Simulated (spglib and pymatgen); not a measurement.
Space group P2₁ (No. 4); a = 7.2968 Å, b = 9.3601 Å, c = 8.9551 Å, α = γ = 90.00°, β = 99.59°

```csv
atom,site,symmetry,x,y,z
Cs,2a,1,0.1731,0.3000,0.1748
Ce,2a,1,0.2973,0.4657,0.6970
P,2a,1,0.1935,0.8899,0.2272
P,2a,1,0.4401,0.0744,0.6239
P,2a,1,0.4178,0.6894,0.0731
P,2a,1,0.1453,0.8396,0.5423
O,2a,1,0.5773,0.0196,0.5303
O,2a,1,0.7120,0.4521,0.3663
O,2a,1,0.2224,0.8058,0.3876
O,2a,1,0.8366,0.2052,0.3656
O,2a,1,0.0069,0.4331,0.8179
O,2a,1,0.3512,0.2178,0.5933
O,2a,1,0.5742,0.7955,0.0920
O,2a,1,0.4580,0.5647,0.1998
O,2a,1,0.2280,0.7609,0.1152
O,2a,1,0.3441,0.0001,0.2332
O,2a,1,0.6410,0.1159,0.0746
O,2a,1,0.0408,0.4113,0.4920
```

Primitive lattice vectors (Å):
```
 7.2968   0.0000   0.0000
 0.0000   9.3601   0.0000
-1.4919   0.0000   8.8299
```

Problem. Give the reciprocal lattice vectors (with 2π) and the volume of the Brillouin zone.

Solution. rows in 1/Å:
```
0.8611  0.0000  0.1455
0.0000  0.6713  0.0000
0.0000  0.0000  0.7116
```

Zone volume 0.4113 Å⁻³.

Problem. How many irreducible k-points remain of a Γ-centred 6×5×5 mesh, with time reversal?

Solution. 48 of 150.

The structure is the DFT-relaxed one (GGA, GGA+U or r2SCAN) of Materials Project entry mp-1213689. By spglib and pymatgen, symprec 0.01 Å.
